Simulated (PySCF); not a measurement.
Gas-phase reaction: H3SiGeH3 + GeCl2 + SiH2Cl2 → Ge2H6 + 2 SiHCl2

Energies from PySCF, thermal terms from the rigid-rotor harmonic-oscillator model, ideal gas at 1 bar. † marks an energy on the PBE0/def2-TZVP geometry and frequencies; other levels use their own. MP2 and CCSD(T) freeze the core. Open shells (unrestricted): SiHCl2 (multiplicity 2); the rest are closed-shell singlets. Ge: all electrons, no relativistic terms. SiHCl2: computed as isolated molecules; such fragments, hydroxides, amides, oligomers or adducts are transient or little studied in the gas. MP2 isn't extrapolated to the basis-set limit; its ΔH°(298 K) is 199.5 kJ in def2-SVP and 200.2 kJ in def2-TZVPP. CCSD(T) isn't extrapolated to the basis-set limit; its ΔH°(298 K) is 213.0 kJ in def2-SVP and 208.0 kJ in def2-TZVPP. The harmonic model lacks anharmonicity and excited electronic states, which grow with temperature; levels with a mode under 35 cm⁻¹ are left out. Internal rotation in H3SiGeH3, Ge2H6 is treated as a harmonic vibration of one conformer, which makes the entropy rough.

```json
[
 {"level": "BLYP/def2-TZVP†", "ΔE electronic, kJ": "236", "ΔH°(298 K), kJ": "231", "ΔS°(298 K), J/K": "18", "ΔG°(2000 K), kJ": "190"},
 {"level": "CCSD(T)/def2-SVP†", "ΔE electronic, kJ": "218", "ΔH°(298 K), kJ": "213", "ΔS°(298 K), J/K": "18", "ΔG°(2000 K), kJ": "172"},
 {"level": "MP2/def2-SVP†", "ΔE electronic, kJ": "204", "ΔH°(298 K), kJ": "200", "ΔS°(298 K), J/K": "18", "ΔG°(2000 K), kJ": "159"},
 {"level": "PBE0/def2-SVP†", "ΔE electronic, kJ": "208", "ΔH°(298 K), kJ": "203", "ΔS°(298 K), J/K": "18", "ΔG°(2000 K), kJ": "163"},
 {"level": "PBE0/def2-TZVP", "ΔE electronic, kJ": "201", "ΔH°(298 K), kJ": "196", "ΔS°(298 K), J/K": "18", "ΔG°(2000 K), kJ": "156"}
]
```
ΔH° is lowest at PBE0/def2-TZVP and highest at BLYP/def2-TZVP†. No reference value is set beside these.
